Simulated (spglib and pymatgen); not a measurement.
## SrO10 structure problem

```
SrO10
1.0
    5.84975     0.00000     0.00000
    0.00000     5.84975     0.00000
    0.00000     0.00000    10.77000
Sr O
2 20
Direct
  0.00000   0.00000   0.50000
  0.00000   0.00000   0.00000
  0.50000   0.50000   0.44295
  0.50000   0.50000   0.55705
  0.50000   0.50000   0.05705
  0.50000   0.50000   0.94295
  0.06062   0.59079   0.40204
  0.93938   0.40921   0.59796
  0.40921   0.06062   0.40204
  0.59079   0.93938   0.59796
  0.93938   0.40921   0.40204
  0.06062   0.59079   0.59796
  0.59079   0.93938   0.40204
  0.40921   0.06062   0.59796
  0.06062   0.40921   0.09796
  0.93938   0.59079   0.90204
  0.40921   0.93938   0.09796
  0.59079   0.06062   0.90204
  0.93938   0.59079   0.09796
  0.06062   0.40921   0.90204
  0.59079   0.06062   0.09796
  0.40921   0.93938   0.90204
```

Question: Give the reciprocal lattice vectors (with 2π) and the volume of the Brillouin zone.

Answer: rows in 1/Å:
```
1.0741  0.0000  0.0000
0.0000  1.0741  0.0000
0.0000  0.0000  0.5834
```

Zone volume 0.6731 Å⁻³.

Question: How many irreducible k-points remain of a Γ-centred 4×4×2 mesh, with time reversal?

Answer: 12 of 32.

Coordinates from mp-1179236 of the Materials Project (computed, not measured). Worked out with spglib and pymatgen to 0.01 Å.
